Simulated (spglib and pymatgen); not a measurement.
TbGa₃: hexagonal, a = 6.2801 Å, b = 6.2801 Å, c = 4.4864 Å, α = 90.00°, β = 90.00°, γ = 120.00°.

### Question
Give the spacings of the planes (322) and (0 3 -2) and the angle between them.

### Answer
d(322) = 1.090 Å, d(0 3 -2) = 1.410 Å, angle between normals 76.1°; both lie in the zone [-10 6 9].

### Question
Compute d for (223) and (-1 1 2) and their interplanar angle.

### Answer
d(223) = 1.083 Å, d(-1 1 2) = 2.074 Å, angle between normals 48.0°; both lie in the zone [1 -7 4].

### Question
Give the spacings of the planes (313) and (-2 3 -1) and the angle between them.

### Answer
d(313) = 1.062 Å, d(-2 3 -1) = 1.869 Å, angle between normals 105.2°; both lie in the zone [-10 -3 11].

Coordinates from mp-867246 of the Materials Project (computed, not measured). Worked out with spglib and pymatgen to 0.01 Å.
